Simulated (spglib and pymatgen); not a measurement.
Space group P-6m2 (No. 187); a = b = 3.674 Å, c = 11.592 Å, α = β = 90.00°, γ = 120.00°

```tsv
atom	site	symmetry	x	y	z
Tb	1b	-6m2	0.0000	0.0000	0.5000
Tb	2i	3m.	0.6667	0.3333	0.2558
Pr	1a	-6m2	0.0000	0.0000	0.0000
```

In a 2×2×2 supercell of the conventional cell, repeated periodically, the Pr atom at (0.0000, 0.0000, 0.0000) of the first cell is removed; no atom relaxes.

Problem. Give the symmetry of the changed crystal and its independent sites.

Solution. Hexagonal, point group -6m2 (order 12, from 12), Pearson symbol hP31. (No energy is implied.) Sites in one of the equivalent settings:

Space group P-6m2 (No. 187); a = b = 7.348 Å, c = 23.185 Å, α = β = 90.00°, γ = 120.00°

```json
[
 {"atom": "Tb", "site": "2g", "symmetry": "3m.", "x": "0.0000", "y": "0.0000", "z": "0.2500"},
 {"atom": "Tb", "site": "6n", "symmetry": ".m.", "x": "0.5000", "y": "0.5000", "z": "0.2500"},
 {"atom": "Tb", "site": "6n", "symmetry": ".m.", "x": "0.3333", "y": "0.1667", "z": "0.1279"},
 {"atom": "Tb", "site": "6n", "symmetry": ".m.", "x": "0.3333", "y": "0.1667", "z": "0.3721"},
 {"atom": "Tb", "site": "2h", "symmetry": "3m.", "x": "0.3333", "y": "0.6667", "z": "0.1279"},
 {"atom": "Tb", "site": "2h", "symmetry": "3m.", "x": "0.3333", "y": "0.6667", "z": "0.3721"},
 {"atom": "Pr", "site": "1b", "symmetry": "-6m2", "x": "0.0000", "y": "0.0000", "z": "0.5000"},
 {"atom": "Pr", "site": "3j", "symmetry": "mm2", "x": "0.0000", "y": "0.5000", "z": "0.0000"},
 {"atom": "Pr", "site": "3k", "symmetry": "mm2", "x": "0.5000", "y": "0.5000", "z": "0.5000"}
]
```

Coordinates from mp-1217621 of the Materials Project (computed, not measured). Analysis: spglib and pymatgen, 0.01 Å.
